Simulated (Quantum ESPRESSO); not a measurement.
K$_{2}$LiYBr$_{6}$, space group I4/mmm (No. 139):

```
CELL_PARAMETERS angstrom
      0.00000     5.56872     5.40331
      5.56872     0.00000     5.40331
      5.56872     5.56872     0.00000
ATOMIC_POSITIONS crystal
  K  0.75000 0.75000 0.75000
  K  0.25000 0.25000 0.25000
  Li 0.50000 0.50000 0.50000
  Y  0.00000 0.00000 0.00000
  Br 0.74964 0.25036 0.25036
  Br 0.25036 0.74964 0.74964
  Br 0.25036 0.74964 0.25036
  Br 0.74964 0.25036 0.74964
  Br 0.25596 0.25596 0.74404
  Br 0.74404 0.74404 0.25596
```
The cell was made here from a computed Materials Project entry: strained by -2 % along the cube axis and by +1 % across it, atoms relaxed (PBE without dispersion, pw.x of a modified build of Quantum ESPRESSO, symmetry kept). The parent is K2LiYBr6 in Fm-3m; whether this form has been observed was not checked. Stability against distortions was not tested. The run has no spin polarisation.

```tsv
site	Wyckoff letter	site symmetry
K	d	-4m2
Li	b	4/mmm
Y	a	4/mmm
Br1	h	m2m
Br2	e	4mm
```

Cores are frozen. Against all-electron runs on small test molecules, this scheme's |Vzz| missed by −5 % on Br. Y had no test against all-electron runs.

Where does symmetry force the field gradient to vanish or to be axial, and what does a PBE PAW density (pw.x of Quantum ESPRESSO, JTH datasets) with the all-electron reconstruction of Petrilli and co-workers give?


```csv
site,by symmetry,Vzz (a.u.),η_Q
K,"axial, η = 0 (an axis of order 3 or more)",under 0.02,–
Li,"axial, η = 0 (an axis of order 3 or more)",under 0.02,–
Y,"axial, η = 0 (an axis of order 3 or more)",-0.050,0.00
Br1,η is free,1.015,0.11
Br2,"axial, η = 0 (an axis of order 3 or more)",1.064,0.00
```
